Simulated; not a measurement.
# Se on Rh(100): change of the work function

Aim: the work function of Rh(100) at several coverages of Se (bridge site), and the dipole that each adsorbate carries.

Method: plane-wave DFT, PBE-D3(BJ), built-in PAW.

## Step 1: Set-up

The cell holds 4 atoms: 4 Rh. Cell: a = 2.687 Å, b = 2.687 Å, c = 23.700 Å, α = 90.0°, β = 90.0°, γ = 90.0°. Vacuum lies along c.

## Step 2: The clean slab

The bare slab comes first, as the zero from which every change is counted. The two lowest layers are held at bulk places and the upper ones relax. The dipole correction removes the false field that a one-sided slab makes across the periodic vacuum, so each face gets a flat vacuum level of its own.

Input file input.yaml:

```yaml
crystal:
  lattice:
    - [2.6870057685, 0.0, 0.0]
    - [0.0, 2.6870057685, 0.0]
    - [0.0, 0.0, 23.7]
  atoms:
    - { symbol: Rh, position: [0.5, 0.5, 0.3797468354] }
    - { symbol: Rh, position: [0.0, 0.0, 0.4599156118] }
    - { symbol: Rh, position: [0.5, 0.5, 0.5400843882] }
    - { symbol: Rh, position: [0.0, 0.0, 0.6202531646] }
kpoints:
  mp_grid: { grid: [11, 11, 1] }
hamiltonian:
  xc: pbe
  dispersion: d3bj
scf:
  occupations: { method: fermi_dirac, width: 0.1 }
  convergence: { dr2_threshold: 1.0e-08 }
efield:
  axis: 3
  dipole_correction: true
  ramp_position: 0.97
  ramp_width: 0.06
relax:
  f_tol: 0.02
  max_steps: 60
  constraints: [{ sites: [0, 1] }]
output:
  write_potential: true
  write_density: true
  volumetric_format: npy
```

Launch:

```
$ dft run input.yaml --threads 4 --pin off --max-ram 12288MiB --backend cpu --events-out ev --progress --plain --runs-dir out
```

Numbers of over 12 decimals in the logs are rounded to 6 here.

The program printed:

```text
Engine: dft, aarch64-unknown-linux-gnu
Pseudopotentials: kind: paw
Pseudopotential: Rh, paw, valence charge 17, recommended cutoff 420 eV (normal), Rh.paw
Functional definition: PBE
  parameter kappa = 0.804
  parameter beta = 0.066725
  exchange = pbe_x(kappa = kappa, mu = beta*pi^2/3)
  correlation = pbe_c(beta = beta)
Crystal: 4 atoms, lattice volume = 171.114 Å³
Basis set: ecut = 420 eV, 3379 PW (Γ), exchange–correlation on 36×36×320 points (8 copies of the dense FFT grid, shifted against one another)
Bands: 41, of which v1, the nominal top of the filled ones, is band 34 counted from 1 (33 counted from 0)
Symmetry: 8 space group operations
k-points: 21 of 121
Non-local potential: Rh, projectors of the file, l = 0: 3, l = 1: 2, l = 2: 2, l = 3: 1
PAW form: soft (Blöchl's): semilocal exchange-correlation on the pseudo side does not see the compensation charge
PAW one-centre angular grid: Rh, 590 points (default); XC on 64 Gauss nodes
Initial density: superposition of atomic densities (neutral atoms: chi_scale 0, normalization atom), corrected by the library's trained network
Initial wavefunctions: pseudopotential atomic-orbital guess
Functional: x = pbe(κ = 0.804, μ = 0.219515), c = pbe(β = 0.066725)
SCF iter   1: F=—  HF=-25611.272316 eV  |F-HF|=—  |Δ(HF+E_count)|=         —  Δρ=5.36e-3  dr2=1.89e-1  ethr=1.77e-3  p=0.000 e·Å  D=3.74e-14 V/Å  ΔV_dip=-0.00 eV  dr2_dipole=5.35e-7  V_vac-E_F(+/−)=4.75/4.75 eV  ⟨swp⟩=8.4  Hψ=4094  notcnv=0
efield: sawtooth ramp at fractional position 0.9700 (set: `efield.ramp_position`, or a place that a band, a saddle search or an elastic batch's reference lends), width 0.0600; the density the first Hamiltonian is built on has a dipole p = 0.000 e·Å; the dipole correction subtracts the counter field D = 3.74e-14 V/Å, which shifts the + side's vacuum level by -0.00 eV against the − side's; the planar-averaged density in the ramp window peaks in size at 4.1e-6 e/Å³
preconditioner: auto → LDOS  [metal: Δε(μ)=0.017 eV  Ē_g=5.319 eV  σ=0.100 eV  W_gap=0.04  n_scr=20 (ndim 8)  ℏωp=17.0 eV  f_vac=0.612  D(μ)=7.33/eV (n_scr^D=64)  β→1.0]
SCF iter   2: F=—  HF=-25611.267936 eV  |F-HF|=—  |Δ(HF+E_count)|=   4.38e-3  Δρ=4.02e-3  dr2=2.59e-2  ethr=2.77e-4  p=-0.000 e·Å  D=-7.10e-6 V/Å  ΔV_dip=0.00 eV  dr2_dipole=1.09e-5  V_vac-E_F(+/−)=5.08/5.08 eV  ⟨swp⟩=2.5  Hψ=1346  notcnv=0  defer=3
SCF iter   3: F=—  HF=-25611.265193 eV  |F-HF|=—  |Δ(HF+E_count)|=   2.74e-3  Δρ=1.22e-3  dr2=6.46e-3  ethr=3.81e-5  p=0.000 e·Å  D=5.46e-5 V/Å  ΔV_dip=-0.00 eV  dr2_dipole=4.89e-6  V_vac-E_F(+/−)=5.02/5.02 eV  ⟨swp⟩=2.2  Hψ=1457  notcnv=0  defer=3
SCF iter   4: F=—  HF=-25611.264717 eV  |F-HF|=—  |Δ(HF+E_count)|=   4.76e-4  Δρ=6.30e-4  dr2=8.42e-4  ethr=9.50e-6  p=0.000 e·Å  D=3.39e-5 V/Å  ΔV_dip=-0.00 eV  dr2_dipole=1.02e-7  V_vac-E_F(+/−)=5.04/5.04 eV  ⟨swp⟩=2.1  Hψ=1202  notcnv=0  defer=3
SCF iter   5: F=—  HF=-25611.264634 eV  |F-HF|=—  |Δ(HF+E_count)|=   8.27e-5  Δρ=1.44e-4  dr2=9.58e-5  ethr=1.24e-6  p=0.000 e·Å  D=8.08e-6 V/Å  ΔV_dip=-0.00 eV  dr2_dipole=2.70e-8  V_vac-E_F(+/−)=5.06/5.06 eV  ⟨swp⟩=1.9  Hψ=1072  notcnv=0  defer=3
SCF iter   6: F=—  HF=-25611.264461 eV  |F-HF|=—  |Δ(HF+E_count)|=   1.74e-4  Δρ=2.57e-5  dr2=1.74e-6  ethr=1.41e-7  p=0.000 e·Å  D=7.76e-6 V/Å  ΔV_dip=-0.00 eV  dr2_dipole=1.74e-9  V_vac-E_F(+/−)=5.07/5.07 eV  ⟨swp⟩=2.5  Hψ=1418  notcnv=0  defer=3
SCF iter   7: F=—  HF=-25611.264470 eV  |F-HF|=—  |Δ(HF+E_count)|=   9.85e-6  Δρ=1.18e-5  dr2=3.95e-7  ethr=2.56e-9  p=0.000 e·Å  D=1.27e-6 V/Å  ΔV_dip=-0.00 eV  dr2_dipole=3.34e-10  V_vac-E_F(+/−)=5.07/5.07 eV  ⟨swp⟩=2.7  Hψ=1640  notcnv=0  defer=3
SCF iter   8: F=—  HF=-25611.264470 eV  |F-HF|=—  |Δ(HF+E_count)|=   4.34e-8  Δρ=7.32e-6  dr2=1.16e-7  ethr=5.81e-10  p=-0.000 e·Å  D=-7.40e-9 V/Å  ΔV_dip=0.00 eV  dr2_dipole=2.88e-10  V_vac-E_F(+/−)=5.07/5.07 eV  ⟨swp⟩=2.2  Hψ=1264  notcnv=0  defer=3
SCF iter   9: F=-25611.264471 eV  HF=-25611.264471 eV  |F-HF|=8.78e-8  |Δ(HF+E_count)|=   2.78e-7  Δρ=2.17e-6  dr2=5.73e-9  ethr=1.47e-11  p=-0.000 e·Å  D=-6.87e-8 V/Å  ΔV_dip=0.00 eV  dr2_dipole=2.22e-11  V_vac-E_F(+/−)=5.07/5.07 eV  ⟨swp⟩=8.9  Hψ=6760  notcnv=0
SCF 1 converged in 9 iterations: F = -25611.264471 eV  dr2 = 5.73e-9
  greatest PAW one-centre occupation: 1.000 electrons in one spin orbital (limit 2), on the Rh atom at site 1 (counted from 0), in its partial waves of l = 0
relax step   1: F+E_penalty+E_count = -25611.26447082 eV  Δ(F+E_penalty+E_count) = +0.000e0 eV  max|allowed force component| = 3.789e-1 eV/Å  Δτ_max = 0.0000 Å  (9 SCF iters, accepted)
Initial density: handed on by an earlier stage of this run
Initial wavefunctions: those handed on with the density
iter 1 solved again at ethr=6.80e-4 eV; its pass at ethr=3.10e-3 eV (dr2=4.63e-1 eV) is discarded
SCF iter   1: F=—  HF=-25611.281355 eV  |F-HF|=—  |Δ(HF+E_count)|=         —  Δρ=6.65e-3  dr2=4.11e-1  ethr=6.80e-4  p=-0.000 e·Å  D=-1.65e-7 V/Å  ΔV_dip=0.00 eV  dr2_dipole=1.16e-1  V_vac-E_F(+/−)=5.05/5.05 eV  ⟨swp⟩=1.1  Hψ=2924  notcnv=0  defer=3
efield: sawtooth ramp at fractional position 0.9700 (set: `efield.ramp_position`, or a place that a band, a saddle search or an elastic batch's reference lends), width 0.0600; the density the first Hamiltonian is built on has a dipole p = -0.000 e·Å; the dipole correction subtracts the counter field D = -1.65e-7 V/Å, which shifts the + side's vacuum level by +0.00 eV against the − side's; the planar-averaged density in the ramp window peaks in size at 1.3e-6 e/Å³
preconditioner: auto → LDOS  [metal: Δε(μ)=0.011 eV  Ē_g=5.421 eV  σ=0.100 eV  W_gap=0.03  n_scr=20 (ndim 8)  ℏωp=17.0 eV  f_vac=0.616  D(μ)=7.42/eV (n_scr^D=64)  β→1.0]
SCF iter   2: F=—  HF=-25611.275968 eV  |F-HF|=—  |Δ(HF+E_count)|=   5.39e-3  Δρ=2.74e-3  dr2=2.74e-2  ethr=6.04e-4  p=-0.001 e·Å  D=-6.64e-4 V/Å  ΔV_dip=0.02 eV  dr2_dipole=7.43e-3  V_vac-E_F(+/−)=5.10/5.08 eV  ⟨swp⟩=1.9  Hψ=901  notcnv=0  defer=3
SCF iter   3: F=—  HF=-25611.273024 eV  |F-HF|=—  |Δ(HF+E_count)|=   2.94e-3  Δρ=1.30e-3  dr2=2.88e-3  ethr=4.04e-5  p=0.001 e·Å  D=1.08e-3 V/Å  ΔV_dip=-0.03 eV  dr2_dipole=1.28e-4  V_vac-E_F(+/−)=5.05/5.08 eV  ⟨swp⟩=2.1  Hψ=1442  notcnv=0  defer=3
SCF iter   4: F=—  HF=-25611.272576 eV  |F-HF|=—  |Δ(HF+E_count)|=   4.48e-4  Δρ=2.32e-4  dr2=1.69e-4  ethr=4.24e-6  p=0.000 e·Å  D=2.16e-4 V/Å  ΔV_dip=-0.01 eV  dr2_dipole=6.01e-7  V_vac-E_F(+/−)=5.07/5.08 eV  ⟨swp⟩=2.0  Hψ=1259  notcnv=0  defer=3
SCF iter   5: F=—  HF=-25611.272620 eV  |F-HF|=—  |Δ(HF+E_count)|=   4.40e-5  Δρ=1.22e-4  dr2=4.00e-5  ethr=2.49e-7  p=0.000 e·Å  D=5.25e-5 V/Å  ΔV_dip=-0.00 eV  dr2_dipole=3.27e-7  V_vac-E_F(+/−)=5.08/5.08 eV  ⟨swp⟩=2.2  Hψ=1303  notcnv=0  defer=3
SCF iter   6: F=—  HF=-25611.272449 eV  |F-HF|=—  |Δ(HF+E_count)|=   1.71e-4  Δρ=5.41e-5  dr2=1.11e-5  ethr=5.89e-8  p=-0.000 e·Å  D=-1.72e-5 V/Å  ΔV_dip=0.00 eV  dr2_dipole=5.35e-7  V_vac-E_F(+/−)=5.08/5.08 eV  ⟨swp⟩=2.1  Hψ=1180  notcnv=0  defer=3
SCF iter   7: F=—  HF=-25611.272451 eV  |F-HF|=—  |Δ(HF+E_count)|=   1.96e-6  Δρ=1.71e-5  dr2=7.67e-7  ethr=1.63e-8  p=-0.000 e·Å  D=-8.70e-5 V/Å  ΔV_dip=0.00 eV  dr2_dipole=2.93e-8  V_vac-E_F(+/−)=5.08/5.08 eV  ⟨swp⟩=1.5  Hψ=971  notcnv=0  defer=3
SCF iter   8: F=—  HF=-25611.272454 eV  |F-HF|=—  |Δ(HF+E_count)|=   2.82e-6  Δρ=4.34e-6  dr2=6.42e-8  ethr=1.13e-9  p=-0.000 e·Å  D=-1.10e-4 V/Å  ΔV_dip=0.00 eV  dr2_dipole=2.13e-9  V_vac-E_F(+/−)=5.08/5.08 eV  ⟨swp⟩=2.1  Hψ=1289  notcnv=0  defer=3
SCF iter   9: F=—  HF=-25611.272454 eV  |F-HF|=—  |Δ(HF+E_count)|=   5.04e-7  Δρ=1.55e-6  dr2=1.24e-8  ethr=1.47e-11  p=-0.000 e·Å  D=-1.14e-4 V/Å  ΔV_dip=0.00 eV  dr2_dipole=2.56e-10  V_vac-E_F(+/−)=5.08/5.08 eV  ⟨swp⟩=10.5  Hψ=6615  notcnv=0
SCF iter  10: F=-25611.272454 eV  HF=-25611.272454 eV  |F-HF|=2.22e-9  |Δ(HF+E_count)|=   7.19e-8  Δρ=5.55e-7  dr2=9.80e-10  ethr=1.47e-11  p=-0.000 e·Å  D=-1.15e-4 V/Å  ΔV_dip=0.00 eV  dr2_dipole=2.49e-11  V_vac-E_F(+/−)=5.08/5.08 eV  ⟨swp⟩=9.1  Hψ=5877  notcnv=0
SCF 2 converged in 10 iterations: F = -25611.272454 eV  dr2 = 9.80e-10
  greatest PAW one-centre occupation: 1.000 electrons in one spin orbital (limit 2), on the Rh atom at site 2 (counted from 0), in its partial waves of l = 0
relax step   2: F+E_penalty+E_count = -25611.27245441 eV  Δ(F+E_penalty+E_count) = -7.984e-3 eV  max|allowed force component| = 1.768e-1 eV/Å  Δτ_max = 0.0752 Å  (10 SCF iters, accepted)
SCF iter   1: F=—  HF=-25611.275976 eV  |F-HF|=—  |Δ(HF+E_count)|=         —  Δρ=2.55e-3  dr2=5.50e-2  ethr=1.03e-3  p=-0.000 e·Å  D=-1.15e-4 V/Å  ΔV_dip=0.00 eV  dr2_dipole=1.51e-2  V_vac-E_F(+/−)=5.09/5.08 eV  ⟨swp⟩=3.7  Hψ=1406  notcnv=0  defer=3
efield: sawtooth ramp at fractional position 0.9700 (set: `efield.ramp_position`, or a place that a band, a saddle search or an elastic batch's reference lends), width 0.0600; the density the first Hamiltonian is built on has a dipole p = -0.000 e·Å; the dipole correction subtracts the counter field D = -1.15e-4 V/Å, which shifts the + side's vacuum level by +0.00 eV against the − side's; the planar-averaged density in the ramp window peaks in size at 2.6e-6 e/Å³
preconditioner: auto → LDOS  [metal: Δε(μ)=0.010 eV  Ē_g=5.385 eV  σ=0.100 eV  W_gap=0.03  n_scr=20 (ndim 8)  ℏωp=17.0 eV  f_vac=0.614  D(μ)=7.37/eV (n_scr^D=64)  β→1.0]
SCF iter   2: F=—  HF=-25611.275299 eV  |F-HF|=—  |Δ(HF+E_count)|=   6.77e-4  Δρ=1.02e-3  dr2=4.43e-3  ethr=8.09e-5  p=0.000 e·Å  D=4.05e-4 V/Å  ΔV_dip=-0.01 eV  dr2_dipole=1.33e-3  V_vac-E_F(+/−)=5.07/5.08 eV  ⟨swp⟩=1.8  Hψ=1090  notcnv=0  defer=3
SCF iter   3: F=—  HF=-25611.274991 eV  |F-HF|=—  |Δ(HF+E_count)|=   3.08e-4  Δρ=6.43e-4  dr2=8.87e-4  ethr=6.51e-6  p=-0.001 e·Å  D=-5.46e-4 V/Å  ΔV_dip=0.01 eV  dr2_dipole=1.17e-4  V_vac-E_F(+/−)=5.09/5.08 eV  ⟨swp⟩=2.2  Hψ=1522  notcnv=0  defer=3
SCF iter   4: F=—  HF=-25611.274863 eV  |F-HF|=—  |Δ(HF+E_count)|=   1.28e-4  Δρ=1.81e-4  dr2=4.79e-5  ethr=1.30e-6  p=-0.000 e·Å  D=-2.00e-4 V/Å  ΔV_dip=0.00 eV  dr2_dipole=3.95e-6  V_vac-E_F(+/−)=5.08/5.08 eV  ⟨swp⟩=2.1  Hψ=1255  notcnv=0  defer=3
SCF iter   5: F=—  HF=-25611.274666 eV  |F-HF|=—  |Δ(HF+E_count)|=   1.97e-4  Δρ=5.28e-5  dr2=6.71e-6  ethr=7.05e-8  p=-0.000 e·Å  D=-9.31e-5 V/Å  ΔV_dip=0.00 eV  dr2_dipole=1.47e-9  V_vac-E_F(+/−)=5.08/5.08 eV  ⟨swp⟩=2.0  Hψ=1367  notcnv=0  defer=3
SCF iter   6: F=—  HF=-25611.274666 eV  |F-HF|=—  |Δ(HF+E_count)|=   3.93e-7  Δρ=2.13e-5  dr2=1.34e-6  ethr=9.86e-9  p=-0.000 e·Å  D=-7.94e-5 V/Å  ΔV_dip=0.00 eV  dr2_dipole=3.83e-8  V_vac-E_F(+/−)=5.08/5.08 eV  ⟨swp⟩=2.1  Hψ=1325  notcnv=0  defer=3
SCF iter   7: F=—  HF=-25611.274666 eV  |F-HF|=—  |Δ(HF+E_count)|=   4.70e-7  Δρ=5.57e-6  dr2=8.83e-8  ethr=1.97e-9  p=-0.000 e·Å  D=-5.73e-5 V/Å  ΔV_dip=0.00 eV  dr2_dipole=4.84e-11  V_vac-E_F(+/−)=5.08/5.08 eV  ⟨swp⟩=1.9  Hψ=1134  notcnv=0  defer=3
SCF iter   8: F=-25611.274667 eV  HF=-25611.274667 eV  |F-HF|=1.55e-7  |Δ(HF+E_count)|=   3.17e-7  Δρ=1.86e-6  dr2=9.10e-9  ethr=1.47e-11  p=-0.000 e·Å  D=-5.23e-5 V/Å  ΔV_dip=0.00 eV  dr2_dipole=5.85e-11  V_vac-E_F(+/−)=5.08/5.08 eV  ⟨swp⟩=10.8  Hψ=6737  notcnv=0
SCF 3 converged in 8 iterations: F = -25611.274667 eV  dr2 = 9.10e-9
relax step   3: F+E_penalty+E_count = -25611.27466678 eV  Δ(F+E_penalty+E_count) = -2.212e-3 eV  max|allowed force component| = 6.576e-3 eV/Å  Δτ_max = 0.0293 Å  (8 SCF iters, accepted)
NSCF: frozen V_eff on 21 k-points
the band table was solved once a step of the walk had ended and its energy, with any forces and stress, was formed, with the checks that follow a solve (4542 applications of the Hamiltonian). They found nothing against the state; the energy, forces and stress were not computed again (output.eigenvalues in the input reference)
WARN: The output density's exchange-correlation potential varies sharply where the density is thin. Do not read a vacuum level from v_tot or v_xc, or from such a field of the output density. On a cell that repeats whose density bears no net charge and no dipole along the vacuum's axis use v_es (v_loc + v_h of the components); under efield.dipole_correction with no amplitude use v_es + v_field, which holds any externa [...]
SCF converged after 8 iterations
Free energy (F): -25611.274667 eV
Harris-Foulkes:  -25611.274667 eV  (|F-HF|=1.55e-7)
Internal energy: -25611.033985 eV  (E = F + TS)
E sigma→0 (E₀):  -25611.154326 eV
Entropy (-TS):   -0.240681 eV (-60.170 meV/atom)
Fermi energy:    3.757921 eV
Dipole field:    D = -0.000063 V/Å  (p = -0.000060 e·Å, saw-weighted, corrected)
Work function:   Φ+ = 5.0781 eV   Φ− = 5.0766 eV
Levels:          The Fermi level and band energies are counted from a zero that moves with the ramp; work functions are not
--- Per-component energies (eV) ---
  E_band       = -1584.274242
  E_kinetic    = 2290.186644
  E_local      = -114489.928861  (includes V_loc(G=0)·N_el)
  E_nonlocal   = 1422.969180
  E_hartree    = 55694.468493
  E_xc         = -884.098446
  E_vxc        = -1109.377835  (∫ρ·V_xc dr)
  E_paw        = -14349.342499  (= ΣΔE_a)
  E_vpaw       = -1087.047532  (= ΣTr[D̂ρ^β])
  E_aug_tail   = 0.003406  (compensation charges beyond the density's cutoff)
  E_efield     = 0.000000  (sawtooth field / dipole correction)
  E_vefield    = -0.000042  (∫n·V_field dr)
  E_ewald      = 44706.526310
  E_disp       = -1.818213  (pairwise vdW)
  E_smearing   = -0.240681  (= −TS)
  E_closure    = 0.000000  (closes the sum)
  Σ components = -25611.274667   (vs F -25611.274667, Δ=0.00e0)
--- Forces (eV/Å), atoms counted from 1 ---
  atom   1  Rh     0.00000000     0.00000000     0.38654747
  atom   2  Rh    -0.00000000     0.00000000    -0.38276411
  atom   3  Rh    -0.00000000     0.00000000    -0.00657608
  atom   4  Rh    -0.00000000     0.00000000     0.00282917
  max |Σ_I F_I| component: 3.65e-5 eV/Å
--- Band table (eV; the first three rows and the last of 21) ---
  k-point 0: bands = [... 30 lower, 2.6895, 2.9496, 3.5275, 3.6153, 3.6153, 4.2145, 4.4038, 4.5290, ... 3 higher]
  k-point 1: bands = [... 30 lower, 2.9385, 3.0837, 3.1182, 3.1251, 3.8878, 3.9155, 4.0192, 4.2861, ... 3 higher]
  k-point 2: bands = [... 30 lower, 2.6109, 2.8349, 2.8549, 2.8772, 3.7533, 3.7796, 4.1055, 4.2746, ... 3 higher]
  k-point 20: bands = [... 30 lower, 3.9938, 4.0399, 4.4617, 4.5977, 5.0381, 5.1337, 7.8593, 8.7981, ... 3 higher]
--- Relaxed structure (3 steps of the walk, 3 accepted, 0 SCFs on fresh bases) ---
  F+E_penalty+E_count = -25611.27466678 eV   max|allowed force component| = 6.576e-3 eV/Å
  atoms:
    - { symbol: Rh, position: [0.500000, 0.500000, 0.3797468354] }
    - { symbol: Rh, position: [0.0, 0.0, 0.4599156118] }
    - { symbol: Rh, position: [0.500000, 0.500000, 0.540387] }
    - { symbol: Rh, position: [0, 0.0, 0.618316] }
```

Run time: 21 s. Hardware: 4 threads of Arm Neoverse N1, shared host; peak memory 0.47 GiB; 83 s of CPU time.

Step by step:

| step | energy less that of the first step (eV) | largest force component (eV/Å) |
| --- | --- | --- |
| 1 | 0.0000 | 0.3789 |
| 2 | -0.0080 | 0.1768 |
| 3 | -0.0102 | 0.0066 |

The run keeps the 8 symmetry operations that it works with, so distortions that break them were not tested.

The atoms that moved most (Å):

| atom | dx | dy | dz | length |
| --- | --- | --- | --- | --- |
| Rh4 | 0.000 | 0.000 | -0.046 | 0.046 |
| Rh3 | 0.000 | 0.000 | 0.007 | 0.007 |

The relaxed structure:

```xyz
4
Lattice="2.6870 0.0000 0.0000 0.0000 2.6870 0.0000 0.0000 0.0000 23.7000" Properties=species:S:1:pos:R:3
Rh    1.3435    1.3435    9.0000
Rh    0.0000    0.0000   10.9000
Rh    1.3435    1.3435   12.8072
Rh    0.0000    0.0000   14.6541
```

Numbers from this step:

```
energy at zero smearing   : -25611.1543 eV
work function, upper face : 5.078 eV
dipole along the normal   : -6.00e-5 e·Å
```

Running mean over 1.9 Å of the planar mean; the ramp of the sawtooth is left out. Electron's electrostatic potential energy less the Fermi level against z:

z (Å), electron's electrostatic potential energy less the Fermi level (eV) and a bar from the least value:
```
        3        5.1 ##############################
        4        5.1 ##############################
        5        5.1 ##############################
        6        5.0 ##############################
        7        4.4 #############################
        8       -3.6 ################
        9      -12.4 ##
       10      -13.0 #
       11      -13.2 #
       12      -13.2 #
       13      -13.4 
       14      -13.6 
       15      -11.1 ####
       16        0.8 #######################
       17        4.8 ##############################
       18        5.1 ##############################
       19        5.1 ##############################
       20        5.1 ##############################
```

The relaxation took 3 steps and lowered the energy by 0.010 eV; the largest force on the free atoms ends at 0.0066 eV/Å.

The work function of the upper face is 5.08 eV.

(Part 1 of 4 ends here.)

[Logs are printed without paths, hosts, clocks, repeated set-up lines and the standing remarks that a program may print on its own settings, such as how far it seeks lower states.]

[Hosts, paths, dates, database ids (printed as entryN), source tags and the programs' standing remarks are cut or masked in the printed files.]

[Maps of the electrostatic potential energy from the program leave out the sawtooth potential of an applied field or a dipole correction, so their vacuum need not be flat; planar profiles and work functions include it.]
